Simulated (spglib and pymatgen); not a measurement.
```cif
data_Cr6Te8
_chemical_formula_sum 'Cr6 Te8'
_space_group_name_H-M_alt 'C2/m'
_space_group_IT_number 12
_space_group_name_Hall '-C 2y'
_cell_length_a 14.25179
_cell_length_b 4.00259
_cell_length_c 6.98399
_cell_angle_alpha 90.000
_cell_angle_beta 118.066
_cell_angle_gamma 90.000
loop_
_atom_site_label
_atom_site_type_symbol
_atom_site_symmetry_multiplicity
_atom_site_Wyckoff_symbol
_atom_site_fract_x
_atom_site_fract_y
_atom_site_fract_z
_atom_site_occupancy
Cr1 Cr 2 a 0.00000 0.00000 0.00000 1
Cr2 Cr 4 i 0.25933 0.00000 0.27715 1
Te1 Te 4 i 0.36667 0.00000 0.02663 1
Te2 Te 4 i 0.12261 0.00000 0.45216 1
```

Problem. Compute the powder pattern for Cu Kα radiation (λ = 1.54184 Å).

Solution. Simulated powder pattern, Cu Kα, λ = 1.54184 Å (kinematic, ideal powder, no thermal factors, no anomalous dispersion; the 30 strongest lines at most, above 1 %, up to 2θ = 90°):

```json
[
 {"2θ (°)": "14.08", "d (Å)": "6.288", "I/Imax (%)": "7.2", "hkl": "(200)"},
 {"2θ (°)": "28.39", "d (Å)": "3.144", "I/Imax (%)": "26", "hkl": "(400)"},
 {"2θ (°)": "28.98", "d (Å)": "3.081", "I/Imax (%)": "36", "hkl": "(002)"},
 {"2θ (°)": "29.24", "d (Å)": "3.054", "I/Imax (%)": "100", "hkl": "(111)"},
 {"2θ (°)": "29.52", "d (Å)": "3.026", "I/Imax (%)": "65", "hkl": "(-3 1 1)"},
 {"2θ (°)": "29.54", "d (Å)": "3.024", "I/Imax (%)": "51", "hkl": "(-4 0 2)"},
 {"2θ (°)": "38.09", "d (Å)": "2.362", "I/Imax (%)": "14", "hkl": "(202)"},
 {"2θ (°)": "38.41", "d (Å)": "2.344", "I/Imax (%)": "41", "hkl": "(311)"},
 {"2θ (°)": "38.85", "d (Å)": "2.318", "I/Imax (%)": "30", "hkl": "(-5 1 1)"},
 {"2θ (°)": "38.97", "d (Å)": "2.311", "I/Imax (%)": "20", "hkl": "(-6 0 2)"},
 {"2θ (°)": "45.06", "d (Å)": "2.012", "I/Imax (%)": "58", "hkl": "(-3 1 3)"},
 {"2θ (°)": "45.31", "d (Å)": "2.001", "I/Imax (%)": "29", "hkl": "(020)"},
 {"2θ (°)": "50.27", "d (Å)": "1.815", "I/Imax (%)": "11", "hkl": "(402)"},
 {"2θ (°)": "50.62", "d (Å)": "1.803", "I/Imax (%)": "12", "hkl": "(511)+(-7 1 2)"},
 {"2θ (°)": "51.15", "d (Å)": "1.786", "I/Imax (%)": "23", "hkl": "(-7 1 1)"},
 {"2θ (°)": "53.61", "d (Å)": "1.710", "I/Imax (%)": "9.6", "hkl": "(113)"},
 {"2θ (°)": "54.22", "d (Å)": "1.692", "I/Imax (%)": "7.6", "hkl": "(-2 0 4)"},
 {"2θ (°)": "54.34", "d (Å)": "1.688", "I/Imax (%)": "9.0", "hkl": "(420)"},
 {"2θ (°)": "54.62", "d (Å)": "1.680", "I/Imax (%)": "9.0", "hkl": "(-7 1 3)"},
 {"2θ (°)": "54.69", "d (Å)": "1.678", "I/Imax (%)": "12", "hkl": "(022)"},
 {"2θ (°)": "55.02", "d (Å)": "1.669", "I/Imax (%)": "17", "hkl": "(-4 2 2)"},
 {"2θ (°)": "58.74", "d (Å)": "1.572", "I/Imax (%)": "12", "hkl": "(800)"},
 {"2θ (°)": "61.27", "d (Å)": "1.513", "I/Imax (%)": "9.7", "hkl": "(-6 2 2)"},
 {"2θ (°)": "69.98", "d (Å)": "1.344", "I/Imax (%)": "8.3", "hkl": "(422)"},
 {"2θ (°)": "73.73", "d (Å)": "1.285", "I/Imax (%)": "6.9", "hkl": "(-7 1 5)"},
 {"2θ (°)": "73.80", "d (Å)": "1.284", "I/Imax (%)": "6.7", "hkl": "(131)"},
 {"2θ (°)": "76.13", "d (Å)": "1.250", "I/Imax (%)": "9.4", "hkl": "(513)"},
 {"2θ (°)": "77.16", "d (Å)": "1.236", "I/Imax (%)": "10", "hkl": "(820)"},
 {"2θ (°)": "77.82", "d (Å)": "1.227", "I/Imax (%)": "11", "hkl": "(-11 1 3)"},
 {"2θ (°)": "83.52", "d (Å)": "1.157", "I/Imax (%)": "9.1", "hkl": "(-3 3 3)"}
]
```

Structure: Materials Project mp-1078012, relaxed with DFT. (spglib and pymatgen; tolerance 0.01 Å.)
